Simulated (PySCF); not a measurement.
Gas-phase reaction: SnH4 + 2 C5H8 (cyclic) → Sn(CH3)4 + 2 C3H4 (cyclic)

Energies from PySCF (xtb for GFN2), thermal terms from the rigid-rotor harmonic-oscillator model, ideal gas at 1 bar. † marks an energy on the PBE0/def2-TZVP geometry and frequencies; other levels use their own. MP2 freezes the core. All species are closed-shell singlets. Sn: scalar-relativistic def2 core potential, no spin-orbit coupling. MP2 isn't extrapolated to the basis-set limit.

MP2/def2-SVP† gives ΔH°(298 K) = 360 kJ.

Task: What do GFN2-xTB, BLYP/def2-TZVP†, PBE0/def2-TZVP give?

Result: GFN2-xTB: 600 kJ; BLYP/def2-TZVP†: 293 kJ; PBE0/def2-TZVP: 338 kJ. For scale, ΔH°(298 K) is 360 kJ at this level, 330 kJ at ωB97M-V/def2-TZVP†, and runs from 274 to 600 kJ over the 16 levels computed.
